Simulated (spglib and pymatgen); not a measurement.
## SrDy₂O₄: a form to analyse

Space group Pnma (No. 62); a = 10.0586 Å, b = 3.4099 Å, c = 11.9045 Å, α = β = γ = 90.00°

```csv
atom,site,symmetry,x,y,z
Sr,4c,.m.,0.2478,0.2500,0.6494
Dy,4c,.m.,0.0764,0.2500,0.3889
Dy,4c,.m.,0.0782,0.2500,0.8883
O,4c,.m.,0.3738,0.2500,0.0195
O,4c,.m.,0.0139,0.7500,0.2836
O,4c,.m.,0.0739,0.2500,0.0777
O,4c,.m.,0.2880,0.2500,0.3249
```

Primitive lattice vectors (Å):
```
10.0586   0.0000   0.0000
 0.0000   3.4099   0.0000
 0.0000   0.0000  11.9045
```

**Question.** Compute the reciprocal basis b1, b2, b3 (a_i·b_j = 2π δ_ij).

**Answer.** rows in 1/Å:
```
0.6247  0.0000  0.0000
0.0000  1.8426  0.0000
0.0000  0.0000  0.5278
```

Zone volume 0.6075 Å⁻³.

**Question.** Reduce the Γ-centred 6×14×4 Monkhorst–Pack mesh by symmetry and time reversal: how many points are left?

**Answer.** 96 of 336.

Coordinates from mp-556075 of the Materials Project (computed, not measured). Analysis: spglib and pymatgen, 0.01 Å.
